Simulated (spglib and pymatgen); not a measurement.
Space group Immm (No. 71); a = 3.437 Å, b = 4.322 Å, c = 11.944 Å, α = β = γ = 90.00°

```tsv
atom	site	symmetry	x	y	z
Sc	2d	mmm	0.0000	0.5000	0.0000
Sc	4i	mm2	0.0000	0.0000	0.1882
Co	2b	mmm	0.5000	0.0000	0.0000
C	8l	m..	0.0000	0.1679	0.3766
```

In the conventional cell, repeated periodically, the Sc atom at (0.0000, 0.5000, 0.0000) of the first cell is removed; no atom relaxes.

Task: Give the symmetry of the changed crystal and its independent sites.

Result: Orthorhombic, point group mmm (order 8, from 8), Pearson symbol oP15. (No energy is implied.) Sites in one of the equivalent settings:

Space group Pmmm (No. 47); a = 3.437 Å, b = 4.322 Å, c = 11.944 Å, α = 90.00°, β = 90.00°, γ = 90.00°

```csv
atom,site,symmetry,x,y,z
Sc,2t,mm2,0.5000,0.5000,0.3118
Sc,2q,mm2,0.0000,0.0000,0.1882
Co,1b,mmm,0.5000,0.0000,0.0000
C,4v,m..,0.5000,0.3321,0.1234
C,4u,m..,0.0000,0.1679,0.3766
Sc,1d,mmm,0.5000,0.0000,0.5000
Co,1g,mmm,0.0000,0.5000,0.5000
```

The structure is the DFT-relaxed one (GGA, GGA+U or r2SCAN) of Materials Project entry mp-5075. Worked out with spglib and pymatgen to 0.01 Å.
